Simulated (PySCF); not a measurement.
Gas-phase reaction: 2 CH3F + 4 CH3C(CH3)2CH3 = CH3CHF2 + 5 C4H10 (isobutane)

Computed with PySCF and rigid-rotor harmonic-oscillator thermochemistry at 1 bar. † marks an energy on the PBE0/def2-TZVP geometry and frequencies; other levels use their own. All species are closed-shell singlets.

M06-2X/def2-TZVP† gives ΔH°(298 K) = -41 kJ.

Question: What do HF/def2-TZVP†, PBE0/def2-SVP†, PBE0/def2-TZVP give?

Answer: HF/def2-TZVP†: -76 kJ; PBE0/def2-SVP†: -82 kJ; PBE0/def2-TZVP: -67 kJ. For scale, ΔH°(298 K) is -41 kJ at this level, -43 kJ at ωB97M-V/def2-TZVP†, and runs from -90 to 10 kJ over the 18 levels computed.
